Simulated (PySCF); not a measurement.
Gas-phase reaction: 2 BCl3 ⇌ 2 B + 3 Cl2

Computed with PySCF and rigid-rotor harmonic-oscillator thermochemistry at 1 bar. Table values come from the NASA 1993 polynomials. † marks an energy on the PBE0/def2-TZVP geometry and frequencies. Open shells (unrestricted): B (multiplicity 2); the rest are closed-shell singlets. Spin-orbit splitting is ignored; it lowers the true energy and changes the entropy of B.

ωB97X-V/def2-TZVP† gives ΔH°(298 K) = 1978.2 kJ.

Task: What does ωB97M-V/def2-TZVP† give, and where does the table lie?

Result: ωB97M-V/def2-TZVP†: 1981.8 kJ. Table: 1925.9 kJ.
